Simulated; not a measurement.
# Sr on Pb(110): change of the work function, part 2 of 5

Aim: the work function of Pb(110) at several coverages of Sr (hollow site), and the dipole that each adsorbate carries.

Plane-wave DFT, PBE, built-in PAW (the session's first sound run).

So far, work function, upper face (eV): step 2 (the clean slab) 3.70.

## Step 3: The covered slab, k-mesh 3×5×1, coverage 0.25 ML

System of this step: Sr/Pb(110). The cell holds 21 atoms: 20 Pb and 1 Sr. Cell: a = 9.900 Å, b = 7.000 Å, c = 26.843 Å, α = 90.0°, β = 90.0°, γ = 90.0°. Vacuum lies along c.

The clean slab as it ended is repeated in the plane and the adsorbate is set on one face; the cell's size fixes the coverage, and the k-mesh shrinks with it to keep the sampling density about even. Adsorbate and upper layers relax, since the dipole depends on the height.

The input, input.yaml:

```yaml
crystal:
  lattice:
    - [9.9, 0.0, 0.0]
    - [0.0, 7.0003571338, 0.0]
    - [0.0, 0.0, 26.8434684595]
  atoms:
    - { symbol: Pb, position: [0.0, 0.0, 0.3352770903] }
    - { symbol: Pb, position: [0.25, 0.25, 0.4004731841] }
    - { symbol: Pb, position: [0.0, 0.0, 0.4658412512] }
    - { symbol: Pb, position: [0.25, 0.25, 0.5357128835] }
    - { symbol: Pb, position: [0.0, 0.0, 0.593731312] }
    - { symbol: Pb, position: [0.0, 0.5, 0.3352770903] }
    - { symbol: Pb, position: [0.25, 0.75, 0.4004731841] }
    - { symbol: Pb, position: [0.0, 0.5, 0.4658412512] }
    - { symbol: Pb, position: [0.25, 0.75, 0.5357128835] }
    - { symbol: Pb, position: [0.0, 0.5, 0.593731312] }
    - { symbol: Pb, position: [0.5, 0.0, 0.3352770903] }
    - { symbol: Pb, position: [0.75, 0.25, 0.4004731841] }
    - { symbol: Pb, position: [0.5, 0.0, 0.4658412512] }
    - { symbol: Pb, position: [0.75, 0.25, 0.5357128835] }
    - { symbol: Pb, position: [0.5, 0.0, 0.593731312] }
    - { symbol: Pb, position: [0.5, 0.5, 0.3352770903] }
    - { symbol: Pb, position: [0.75, 0.75, 0.4004731841] }
    - { symbol: Pb, position: [0.5, 0.5, 0.4658412512] }
    - { symbol: Pb, position: [0.75, 0.75, 0.5357128835] }
    - { symbol: Pb, position: [0.5, 0.5, 0.593731312] }
    - { symbol: Sr, position: [0.25, 0.25, 0.6647229097] }
kpoints:
  mp_grid: { grid: [3, 5, 1] }
hamiltonian:
  xc: pbe
scf:
  occupations: { method: fermi_dirac, width: 0.1 }
  convergence: { dr2_threshold: 1.0e-08 }
efield:
  axis: 3
  dipole_correction: true
  ramp_position: 0.97
  ramp_width: 0.06
relax:
  f_tol: 0.02
  max_steps: 60
  constraints: [{ sites: [0, 1, 5, 6, 10, 11, 15, 16] }]
output:
  bader: true
  dos: { projected: true, e_range: [-8, 4] }
  write_potential: true
  write_density: true
  volumetric_format: npy
  elf: true
```

Run with:

```sh
dft run input.yaml --threads 4 --pin off --max-ram 12288MiB --backend cpu --events-out ev --progress --plain --runs-dir out
```

Numbers of over 12 decimals in the logs are rounded to 6 here.

Log:

```text
[...]
Crystal: 21 atoms, lattice volume = 1860.347 Å³
Basis set: ecut = 420 eV, 36403 PW (Γ), exchange–correlation on 144×96×360 points (8 copies of the dense FFT grid, shifted against one another)
Bands: 174, of which v1, the nominal top of the filled ones, is band 145 counted from 1 (144 counted from 0)
Symmetry: 4 space group operations
[...]
k-points: 6 of 15
[...]
SCF iter   1: F=—  HF=-241670.021425 eV  |F-HF|=—  |Δ(HF+E_count)|=         —  Δρ=1.13e-3  dr2=3.32e-1  ethr=1.77e-3  p=0.533 e·Å  D=5.19e-2 V/Å  ΔV_dip=-1.39 eV  dr2_dipole=1.57e-1  V_vac-E_F(+/−)=2.23/3.62 eV  ⟨swp⟩=9.8  Hψ=4869  notcnv=0
[...]
SCF iter  10: F=-241670.020764 eV  HF=-241670.020764 eV  |F-HF|=1.05e-9  |Δ(HF+E_count)|=   2.81e-8  Δρ=1.95e-7  dr2=1.26e-9  ethr=3.45e-12  p=0.421 e·Å  D=4.09e-2 V/Å  ΔV_dip=-1.10 eV  dr2_dipole=6.26e-11  V_vac-E_F(+/−)=2.56/3.66 eV  ⟨swp⟩=11.5  Hψ=8519  notcnv=0
SCF 1 converged in 10 iterations: F = -241670.020764 eV  dr2 = 1.26e-9
[...]
relax step   1: F+E_penalty+E_count = -241670.02076426 eV  Δ(F+E_penalty+E_count) = +0.000e0 eV  max|allowed force component| = 4.392e-1 eV/Å  Δτ_max = 0.0000 Å  (10 SCF iters, accepted)
[...]
SCF iter   9: F=-241670.093845 eV  HF=-241670.093845 eV  |F-HF|=5.82e-11  |Δ(HF+E_count)|=   9.84e-9  Δρ=2.18e-7  dr2=1.96e-9  ethr=3.45e-12  p=0.422 e·Å  D=4.10e-2 V/Å  ΔV_dip=-1.10 eV  dr2_dipole=3.60e-13  V_vac-E_F(+/−)=2.56/3.66 eV  ⟨swp⟩=11.7  Hψ=8512  notcnv=0
SCF 2 converged in 9 iterations: F = -241670.093845 eV  dr2 = 1.96e-9
relax step   2: F+E_penalty+E_count = -241670.09384454 eV  Δ(F+E_penalty+E_count) = -7.308e-2 eV  max|allowed force component| = 1.500e-1 eV/Å  Δτ_max = 0.1538 Å  (9 SCF iters, accepted)
SCF iter   1: F=—  HF=-241670.119607 eV  |F-HF|=—  |Δ(HF+E_count)|=         —  Δρ=9.94e-4  dr2=2.22e-2  ethr=6.93e-5  p=0.422 e·Å  D=4.10e-2 V/Å  ΔV_dip=-1.10 eV  dr2_dipole=1.61e-5  V_vac-E_F(+/−)=2.56/3.67 eV  ⟨swp⟩=8.3  Hψ=3666  notcnv=0  defer=2
[...]
SCF iter   9: F=-241670.117757 eV  HF=-241670.117757 eV  |F-HF|=6.11e-10  |Δ(HF+E_count)|=   6.69e-9  Δρ=1.54e-7  dr2=6.34e-10  ethr=3.45e-12  p=0.416 e·Å  D=4.04e-2 V/Å  ΔV_dip=-1.09 eV  dr2_dipole=1.35e-11  V_vac-E_F(+/−)=2.58/3.67 eV  ⟨swp⟩=12.8  Hψ=7910  notcnv=0
SCF 3 converged in 9 iterations: F = -241670.117757 eV  dr2 = 6.34e-10
relax step   3: F+E_penalty+E_count = -241670.11775735 eV  Δ(F+E_penalty+E_count) = -2.391e-2 eV  max|allowed force component| = 2.524e-2 eV/Å  Δτ_max = 0.1673 Å  (9 SCF iters, accepted)
SCF iter   1: F=—  HF=-241670.118370 eV  |F-HF|=—  |Δ(HF+E_count)|=         —  Δρ=1.40e-4  dr2=7.78e-4  ethr=2.88e-6  p=0.416 e·Å  D=4.04e-2 V/Å  ΔV_dip=-1.09 eV  dr2_dipole=8.43e-5  V_vac-E_F(+/−)=2.58/3.67 eV  ⟨swp⟩=4.3  Hψ=2646  notcnv=0  defer=4
[...]
SCF iter   7: F=-241670.118594 eV  HF=-241670.118594 eV  |F-HF|=1.95e-9  |Δ(HF+E_count)|=   4.95e-9  Δρ=2.33e-7  dr2=1.93e-9  ethr=3.45e-12  p=0.415 e·Å  D=4.04e-2 V/Å  ΔV_dip=-1.08 eV  dr2_dipole=1.55e-11  V_vac-E_F(+/−)=2.58/3.67 eV  ⟨swp⟩=10.5  Hψ=8679  notcnv=0
SCF 4 converged in 7 iterations: F = -241670.118594 eV  dr2 = 1.93e-9
relax step   4: F+E_penalty+E_count = -241670.11859392 eV  Δ(F+E_penalty+E_count) = -8.366e-4 eV  max|allowed force component| = 7.739e-3 eV/Å  Δτ_max = 0.0170 Å  (7 SCF iters, accepted)
NSCF: frozen V_eff on 6 k-points
[...]
SCF converged after 7 iterations
Free energy (F): -241670.118594 eV
[...]
Internal energy: -241669.799585 eV  (E = F + TS)
E sigma→0 (E₀):  -241669.959089 eV
Entropy (-TS):   -0.319009 eV (-15.191 meV/atom)
Fermi energy:    1.701563 eV
Dipole field:    D = 0.040374 V/Å  (p = 0.415079 e·Å, saw-weighted, corrected)
Work function:   Φ+ = 2.5842 eV   Φ− = 3.6680 eV
[...]
--- Forces (eV/Å), atoms counted from 1 ---
  atom   1  Pb    -0.01627493    -0.00834843     0.27359526
  atom   2  Pb     0.00000000     0.00000000    -0.33110401
  atom   3  Pb     0.00221328    -0.00358614     0.00102481
  atom   4  Pb     0.00000000     0.00000000    -0.00312956
  atom   5  Pb     0.00250972     0.00335143    -0.00106098
  atom   6  Pb    -0.01627493     0.00834843     0.27359526
  atom   7  Pb     0.00000000     0.00000000    -0.21753937
  atom   8  Pb     0.00221328     0.00358614     0.00102481
  atom   9  Pb     0.00000000     0.00000000     0.00560823
  atom  10  Pb     0.00250972    -0.00335143    -0.00106098
  atom  11  Pb     0.01627493    -0.00834843     0.27359526
  atom  12  Pb     0.00000000     0.00000000    -0.23759926
  atom  13  Pb    -0.00221328    -0.00358614     0.00102481
  atom  14  Pb     0.00000000     0.00000000    -0.00773883
  atom  15  Pb    -0.00250972     0.00335143    -0.00106098
  atom  16  Pb     0.01627493     0.00834843     0.27359526
  atom  17  Pb     0.00000000     0.00000000    -0.29519696
  atom  18  Pb    -0.00221328     0.00358614     0.00102481
  atom  19  Pb     0.00000000     0.00000000    -0.00564675
  atom  20  Pb    -0.00250972    -0.00335143    -0.00106098
  atom  21  Sr     0.00000000     0.00000000    -0.00190149
  max |Σ_I F_I| component: 1.17e-5 eV/Å
--- Band table (eV; the first three rows and the last of 6) ---
  k-point 0: bands = [... 141 lower, 0.8093, 1.0484, 1.3955, 1.8134, 1.9907, 2.1308, 2.1410, 2.2846, ... 25 higher]
  k-point 1: bands = [... 141 lower, 0.8795, 0.9287, 1.2474, 1.7882, 1.8542, 2.0558, 2.2145, 2.2555, ... 25 higher]
  k-point 2: bands = [... 141 lower, 1.1836, 1.2784, 1.4901, 1.5228, 1.7880, 1.9410, 2.0554, 2.0904, ... 25 higher]
  k-point 5: bands = [... 141 lower, 1.2596, 1.3556, 1.3872, 1.5981, 1.7940, 1.9891, 2.0296, 2.2055, ... 25 higher]
--- Relaxed structure (4 steps of the walk, 4 accepted, 0 SCFs on fresh bases) ---
  F+E_penalty+E_count = -241670.11859392 eV   max|allowed force component| = 7.739e-3 eV/Å
  atoms:
    - { symbol: Pb, position: [0.0, 0.0, 0.3352770903] }
    - { symbol: Pb, position: [0.25, 0.25, 0.4004731841] }
    - { symbol: Pb, position: [-0.00117102, -0.00452629, 0.463921] }
    - { symbol: Pb, position: [0.25, 0.25, 0.526355] }
    - { symbol: Pb, position: [-0.00318609, -0.000762297, 0.593353] }
    - { symbol: Pb, position: [0.0, 0.5, 0.3352770903] }
    - { symbol: Pb, position: [0.25, 0.75, 0.4004731841] }
    - { symbol: Pb, position: [-0.00117102, 0.504526, 0.463921] }
    - { symbol: Pb, position: [0.25, 0.75, 0.538065] }
    - { symbol: Pb, position: [-0.00318609, 0.500762, 0.593353] }
    - { symbol: Pb, position: [0.5, 0.0, 0.3352770903] }
    - { symbol: Pb, position: [0.750000, 0.25, 0.4004731841] }
    - { symbol: Pb, position: [0.501171, -0.00452629, 0.463921] }
    - { symbol: Pb, position: [0.750000, 0.25, 0.535019] }
    - { symbol: Pb, position: [0.503186, -0.000762297, 0.593353] }
    - { symbol: Pb, position: [0.5, 0.5, 0.3352770903] }
    - { symbol: Pb, position: [0.750000, 0.75, 0.4004731841] }
    - { symbol: Pb, position: [0.501171, 0.504526, 0.463921] }
    - { symbol: Pb, position: [0.750000, 0.75, 0.538382] }
    - { symbol: Pb, position: [0.503186, 0.500762, 0.593353] }
    - { symbol: Sr, position: [0.25, 0.25, 0.654233] }
--- Bader charges: 21 sites ---
  site symbol  charge [e]  shift [e]
     0     Pb      0.0300     0.0000
     1     Pb     -0.0224     0.0000
     2     Pb      0.0209     0.0000
     3     Pb     -0.1309     0.0000
     4     Pb     -0.2809     0.0000
     5     Pb      0.0300     0.0000
     6     Pb     -0.0476     0.0000
     7     Pb      0.0209     0.0000
     8     Pb     -0.0070     0.0000
     9     Pb     -0.2809     0.0000
    10     Pb      0.0300     0.0000
    11     Pb     -0.0428     0.0000
    12     Pb      0.0209     0.0000
    13     Pb      0.0273     0.0000
    14     Pb     -0.2809     0.0000
    15     Pb      0.0300     0.0000
    16     Pb     -0.0505     0.0000
    17     Pb      0.0210     0.0000
    18     Pb      0.0664     0.0000
    19     Pb     -0.2809     0.0000
    20     Sr      1.1271     0.0000
  estimated error of the sums over rays = 4.6e-4 e
```

Run time: 6 min. Hardware: 4 threads of Arm Neoverse V1, shared host; peak memory 6.4 GiB; 24 min of CPU time.

The steps of the relaxation:

| step | energy less that of the first step (eV) | largest force component (eV/Å) |
| --- | --- | --- |
| 1 | 0.0000 | 0.4392 |
| 2 | -0.0731 | 0.1500 |
| 3 | -0.0970 | 0.0252 |
| 4 | -0.0978 | 0.0077 |

Forces are held to the 4 operations that the run works with; a distortion that breaks them can't arise in this run.

The atoms that moved most (Å):

| atom | dx | dy | dz | length |
| --- | --- | --- | --- | --- |
| Sr21 | 0.000 | 0.000 | -0.282 | 0.282 |
| Pb4 | 0.000 | 0.000 | -0.251 | 0.251 |
| Pb19 | 0.000 | 0.000 | 0.072 | 0.072 |
| Pb9 | 0.000 | 0.000 | 0.063 | 0.063 |
| Pb18 | 0.012 | 0.032 | -0.052 | 0.062 |
| Pb8 | -0.012 | 0.032 | -0.052 | 0.062 |
| Pb13 | 0.012 | -0.032 | -0.052 | 0.062 |
| Pb3 | -0.012 | -0.032 | -0.052 | 0.062 |

Final coordinates:

```xyz
21
Lattice="9.9000 0.0000 0.0000 0.0000 7.0004 0.0000 0.0000 0.0000 26.8435" Properties=species:S:1:pos:R:3
Pb    0.0000    0.0000    9.0000
Pb    2.4750    1.7501   10.7501
Pb   -0.0116   -0.0317   12.4533
Pb    2.4750    1.7501   14.1292
Pb   -0.0315   -0.0053   15.9277
Pb    0.0000    3.5002    9.0000
Pb    2.4750    5.2503   10.7501
Pb   -0.0116    3.5319   12.4533
Pb    2.4750    5.2503   14.4435
Pb   -0.0315    3.5055   15.9277
Pb    4.9500    0.0000    9.0000
Pb    7.4250    1.7501   10.7501
Pb    4.9616   -0.0317   12.4533
Pb    7.4250    1.7501   14.3618
Pb    4.9815   -0.0053   15.9277
Pb    4.9500    3.5002    9.0000
Pb    7.4250    5.2503   10.7501
Pb    4.9616    3.5319   12.4533
Pb    7.4250    5.2503   14.4520
Pb    4.9815    3.5055   15.9277
Sr    2.4750    1.7501   17.5619
```

This step gave:

```
energy at zero smearing        : -241669.9591 eV
work function, upper face      : 2.584 eV
work function, lower face      : 3.668 eV
dipole along the normal        : 0.4151 e·Å
step between the vacuum levels : -1.084 eV
```

Running mean over 1.75 Å of the planar mean; the ramp of the sawtooth is left out. The electron's electrostatic potential energy less the Fermi level by z:

z (Å), electron's electrostatic potential energy less the Fermi level (eV) and a bar from the least value:
```
      3.5       3.67 ##############################
      4.0       3.67 ##############################
      4.5       3.67 ##############################
      5.0       3.66 ##############################
      5.5       3.65 ##############################
      6.0       3.62 ##############################
      6.5       3.53 ##############################
      7.0       3.22 #############################
      7.5       2.07 #########################
      8.0      -0.33 ##################
      8.5      -2.95 ##########
      9.0      -4.79 #####
      9.5      -5.34 ###
     10.0      -5.46 ##
     10.5      -5.51 ##
     11.0      -5.66 ##
     11.5      -5.76 ##
     12.0      -5.73 ##
     12.5      -5.43 ###
     13.0      -4.94 ####
     13.5      -4.81 ####
     14.0      -5.04 ####
     14.5      -5.86 #
     15.0      -6.29 
     15.5      -6.23 
     16.0      -5.41 ###
     16.5      -3.83 #######
     17.0      -2.24 ############
     17.5      -0.56 #################
     18.0       0.43 ####################
     18.5       1.39 #######################
     19.0       2.15 #########################
     19.5       2.42 ##########################
     20.0       2.51 ###########################
     20.5       2.55 ###########################
     21.0       2.57 ###########################
     21.5       2.58 ###########################
     22.0       2.58 ###########################
     22.5       2.58 ###########################
     23.0       2.58 ###########################
     23.5       2.58 ###########################
```

The density of states has structure finer than the step of the table below, so its rows give means over 0.25 eV, whole bins alone (the curve runs from -8 to 1.98 eV). Peaks (eV: height): -7.340: 32.8, -2.260: 32.6, -1.470: 33.7, 0.090: 50.5, 0.630: 30.4, 0.780: 31.4, 1.800: 34.2.

Table of density of states by energy, zero at the Fermi level; means over each step:

| energy (eV) | density of states (states/eV a cell) |
| --- | --- |
| -7.75 | 12.6 |
| -7.50 | 10.8 |
| -7.25 | 14.8 |
| -7.00 | 16.4 |
| -6.75 | 9.27 |
| -6.50 | 0.0190 |
| -6.25 | 0 |
| -6.00 | 0 |
| -5.75 | 0 |
| -5.50 | 0 |
| -5.25 | 0 |
| -5.00 | 0 |
| -4.75 | 0 |
| -4.50 | 0 |
| -4.25 | 0 |
| -4.00 | 0 |
| -3.75 | 0.327 |
| -3.50 | 2.57 |
| -3.25 | 6.40 |
| -3.00 | 6.64 |
| -2.75 | 10.8 |
| -2.50 | 16.6 |
| -2.25 | 18.6 |
| -2.00 | 16.2 |
| -1.75 | 12.8 |
| -1.50 | 15.1 |
| -1.25 | 16.7 |
| -1.00 | 9.54 |
| -0.75 | 12.3 |
| -0.50 | 9.52 |
| -0.25 | 13.2 |
| 0.00 | 12.7 |
| 0.25 | 11.1 |
| 0.50 | 15.3 |
| 0.75 | 20.7 |
| 1.00 | 13.5 |
| 1.25 | 16.1 |
| 1.50 | 17.7 |
| 1.75 | 16.3 |

Projected DOS per atom over height of the atomic layer and energy from the Fermi level. Layers: Pb4 Pb4 Pb4 Pb4 Pb4 Sr from below.

Values in states/eV, 22 rows by 6 columns, each cell a mean:
```
0.91 0.64 0.54 0.65 0.67 0.22
0.69 0.62 0.49 0.82 0.74 0.47
0.98 0.56 0.69 0.66 0.86 0.89
1.04 0.33 0.68 0.39 0.93 0.36
0.60 0.34 0.34 0.27 0.56 0.32
0.80 0.48 0.44 0.45 0.95 0.30
0.64 0.47 0.46 0.45 0.69 0.15
0.82 0.82 0.54 0.75 0.81 0.20
0.56 0.69 0.70 0.66 0.59 0.13
0.60 0.86 0.83 0.91 0.83 0.10
0.36 0.51 0.64 0.58 0.52 0.11
0.16 0.28 0.38 0.35 0.23 0.07
0.02 0.04 0.06 0.05 0.02 0.00
0.00 0.00 0.00 0.00 0.00 0.00
0.00 0.00 0.00 0.00 0.00 0.00
0.00 0.00 0.00 0.00 0.00 0.00
0.00 0.00 0.00 0.00 0.00 0.00
0.00 0.00 0.00 0.00 0.00 0.00
0.00 0.01 0.01 0.01 0.01 0.00
0.60 0.70 0.65 0.62 0.66 0.01
0.70 0.82 0.64 0.79 0.68 0.03
0.67 0.57 0.42 0.59 0.65 0.02
```
Columns: height of the atomic layer (Å) from 9 to 17.6 (not evenly spaced); rows upwards: energy from the Fermi level (eV) from -7.96 to 1.95.

Electrostatic potential energy in the ca plane at fractional y = 0.250, with atoms of Pb and Sr within 0.2 Å of it. With pseudopotentials it is smooth inside the atoms' cores, unlike the true potential.

Ten even steps from '0' (-40 eV) to '9' (5 eV), each cell a mean:
```
99999999999999999999999999999999999999999999
99999999999999999999999999999999999999999999
99999888999999988899999999999999999999999999
99986435799998643589999999999999999999999999
99972000489986100048999999999999999999999999
99850230179984023028999999999999999999999999
99850120279985012038999999999999999999999999
99974102689997310268999999999999999999999999
99998767899999876789999999999999999999999999
99999999999999999999999999999999999999999999
99999999999999999999999999999999999999999999
99999999999999999999999999999999999999999999
99999999999999999999999999999999999999999999
99999999999999999999999999999999999999999999
99999888999999888999999888889999999999999999
99986435799987434789987644678999999999999999
99972000489973000279985100268899999999999999
99850230179860131068873000047899999999999999
99850120279971021178874000057899999999999999
99974102689985101589986311478899999999999999
99998767899998767899998767788999999999999999
99999999999999999999999988899999999999999999
99999999999999999999999999999999999999999999
99999999999999999999999999999999999999999999
```
Columns run along c (16.0 Å, from fractional 0.33 to 0.92 of the cell; values clipped at the 3rd and 97th percentile), rows up along a (9.9 Å). Atoms in or near the plane, at fractional coordinates: Pb at (0.40, 0.25), Pb at (0.53, 0.25), Pb at (0.40, 0.75), Pb at (0.54, 0.75), Sr at (0.65, 0.25).

ELF in the ca plane at fractional y = 0.250, with atoms of Pb and Sr within 0.2 Å of it. It is the smooth field of the valence electrons, not physical close to the nuclei.

Ten even steps from '0' (0.00) to '9' (0.84), each cell a mean:
```
22221111122221111122222222221110000000000000
22222221122211122222222221111000000000000000
22233333222222333332221111000000000000000000
12334444432223444443211100000000000000000000
12344213443234422344311000000000000000000000
12443001443234200144310000000000000000000000
12443102443234300244310000000000000000000000
12344434432234443443211000000000000000000000
22234444322223444433221110000000000000000000
22222332222222223322222111100000000000000000
22222111122221111222222222111100000000000000
32221111122221111122223333222110000000000000
22221111112221111122233332222111100000000000
22222221112221122222333211111111110000000000
22233333222223333333221112100011211000000000
12334444432234444443212588630001221100000000
12344213433344313444116989972001222100000000
12443001443343000344128823994001232110000000
12443102443344101444128956983001232110000000
12344434432344434443214899951001222100000000
22234444322233444333211245310011221100000000
22222332222222222222322111000111111000000000
22222111112221111222233322111111110000000000
32221111122221111122233333222111000000000000
```
Columns run along c (16.0 Å, from fractional 0.33 to 0.92 of the cell), rows up along a (9.9 Å). Atoms in or near the plane, at fractional coordinates: Pb at (0.40, 0.25), Pb at (0.53, 0.25), Pb at (0.40, 0.75), Pb at (0.54, 0.75), Sr at (0.65, 0.25).

Valence density in the ca plane at fractional y = 0.250, with atoms of Pb and Sr within 0.2 Å of it. It is the smooth field of the valence electrons, not physical close to the nuclei.

Ten steps, logarithmic in the rise over the least value, from '0' (0.0 e/Å³) to '9' (8.7 e/Å³), each cell a mean:
```
11111111111111101111111100000000000000000000
11111111111111111111111000000000000000000000
11112222111111222221110000000000000000000000
01123554321112455431100000000000000000000000
01236787531124688742100000000000000000000000
01247998632125799853100000000000000000000000
01247898531124799852100000000000000000000000
01135676421123567532100000000000000000000000
01122333211112333321100000000000000000000000
11111111111111111111110000000000000000000000
11111111111111111111111000000000000000000000
11111101111111001111111100000000000000000000
11111111111111101111111100000000000000000000
11111111111111111111111110000000000000000000
11112222111112222211111121100000000000000000
01123554321123454321112454310000000000000000
01236787532235787532124677631000000000000000
01247998632246999642125767742000000000000000
01247898532236898632125777641000000000000000
01135676421124676421113566521000000000000000
01122333211112333221111233210000000000000000
11111111111111111111111111000000000000000000
11111111111111111111111110000000000000000000
11111101111111000111111100000000000000000000
```
Columns run along c (16.0 Å, from fractional 0.33 to 0.92 of the cell), rows up along a (9.9 Å). Atoms in or near the plane, at fractional coordinates: Pb at (0.40, 0.25), Pb at (0.53, 0.25), Pb at (0.40, 0.75), Pb at (0.54, 0.75), Sr at (0.65, 0.25).

The relaxation took 4 steps and lowered the energy by 0.098 eV; the largest force on the free atoms ends at 0.0077 eV/Å.

By hand: a sheet of dipoles makes a step −p/(ε₀A) in the electron's potential. With e/ε₀ = 180.95 V·Å, p = 0.4151 e·Å and A = 69.30 Å², that is −180.95 × (0.4151) / 69.30 = -1.084 eV, and the two vacuum levels of the run differ by -1.084 eV.

The covered face has 2.58 eV, -1.11 eV against the clean one; the bare back face has moved by -0.00 eV, a measure of how thin the slab is.

(Part 2 of 5 ends here.)

[Logs are printed without paths, hosts, clocks, repeated set-up lines and the standing remarks that a program may print on its own settings, such as how far it seeks lower states.]

[Hosts, paths, dates, database ids (printed as entryN), source tags and the programs' standing remarks are cut or masked in the printed files.]

[Maps of the electrostatic potential energy from the program leave out the sawtooth potential of an applied field or a dipole correction, so their vacuum need not be flat; planar profiles and work functions include it.]

[The density of states shown here was stored with 400 of the rows of the run's finer table, so its peaks can read low, often by over a quarter, or be missed, and its means over a window can be off by a tenth or more.]
